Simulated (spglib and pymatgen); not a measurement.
Lu(Al₅Fe)₂ in Cmcm

Space group Cmcm (No. 63); a = 8.826 Å, b = 10.036 Å, c = 8.833 Å, α = 90.00°, β = 90.00°, γ = 90.00°

```csv
atom,site,symmetry,x,y,z
Lu,4c,m2m,0.0000,0.1268,0.7500
Al,8f,m..,0.0000,0.6260,0.0488
Al,8e,2..,0.2273,0.0000,0.0000
Al,8f,m..,0.0000,0.1569,0.0966
Al,8g,..m,0.2749,0.1408,0.2500
Al,8g,..m,0.1515,0.3706,0.2500
Fe,8d,-1,0.2500,0.2500,0.0000
```

Decompose the zone-centre vibrations into irreducible representations and say which are IR or Raman active.

Point group mmm, 26 atoms in the primitive cell, 78 modes. Γ = 10Ag + 9B1g + 6B2g + 8B3g + 8Au + 12B1u + 14B2u + 11B3u. Acoustic: B1u + B2u + B3u. IR active: 11B1u + 13B2u + 10B3u. Raman active: 10Ag + 9B1g + 6B2g + 8B3g. Silent: 8Au. (Labels as in phonopy's character tables, standard setting.)

Can this crystal be polar, piezoelectric or chiral, and how many independent tensor components has it?


| Item | Result |
|---|---|
| Point group | mmm |
| Centre of inversion | yes |
| Chiral (Sohncke) group | no |
| Spontaneous polarisation | forbidden |
| Dielectric tensor | 3 independent; non-zero ε11, ε22, ε33 |
| Piezoelectric tensor | all zero |
| Elastic tensor | 9 independent; non-zero C11, C12, C13, C22, C23, C33, C44, C55, C66 |

(Cartesian frame: a along x, b in the xy plane; Voigt indices.)

Coordinates from mp-1210893 of the Materials Project (computed, not measured). Worked out with spglib and pymatgen to 0.01 Å.
